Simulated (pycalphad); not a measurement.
An equivalent pycalphad script:

```python
from pycalphad import Database, equilibrium, calculate, variables as v
import numpy as np
db = Database('COST507.tdb')
comps = ['AL', 'CR', 'VA']
phases = ['AL11CR2', 'AL13CR2', 'AL4CR', 'AL8CR5_H', 'AL8CR5_L', 'AL9CR4_H', 'AL9CR4_L', 'ALCR2', 'BCC_A2', 'FCC_A1', 'LIQUID']
eq = equilibrium(db, comps, phases, {v.X('CR'): 0.0079, v.T: np.arange(1850, 499, -40), v.P: 101325, v.N: 1}, output=['HM', 'SM'])
```

Computed with pycalphad from the COST 507 light-alloy database (1999), at 1 atm. The database dates from 1999; later assessments differ in places, in temperatures and in the compounds included. Phase fractions are per mole of atoms. Diffusion is slow at the low end, where real alloys seldom reach equilibrium.

Results at three of the temperatures:

```
T = 1770.00 K, P = 101325 Pa, N = 1 mol of atoms
G = -107818 J/mol, H = 55225 J/mol, S = 92.11 J/(mol K)  (SER reference)
chemical potentials (J/mol): Al -107127, Cr -194501
phase             fraction      x(Al)      x(Cr)
LIQUID              1.0000     0.9921     0.0079
```

```
T = 1370.00 K, P = 101325 Pa, N = 1 mol of atoms
G = -72533 J/mol, H = 42496 J/mol, S = 83.96 J/(mol K)  (SER reference)
chemical potentials (J/mol): Al -71957, Cr -144958
phase             fraction      x(Al)      x(Cr)
LIQUID              1.0000     0.9921     0.0079
```

```
T = 890.00 K, P = 101325 Pa, N = 1 mol of atoms
G = -35868 J/mol, H = 16102 J/mol, S = 58.39 J/(mol K)  (SER reference)
chemical potentials (J/mol): Al -35295, Cr -107922
phase             fraction      x(Al)      x(Cr)
FCC_A1              0.9589     0.9975     0.0025
AL13CR2             0.0411     0.8667     0.1333
```

Changes of the phase set, refined by bisection:

| T (°C) | phases above | phases below |
|---|---|---|
| 758.7 | LIQUID | AL13CR2 + LIQUID |
| 661.7 | AL13CR2 + LIQUID | AL13CR2 + FCC_A1 |

Database names, with the compositions (at.%) that they take in these runs: AL13CR2: Al 87 Cr 13. FCC_A1 is fcc.
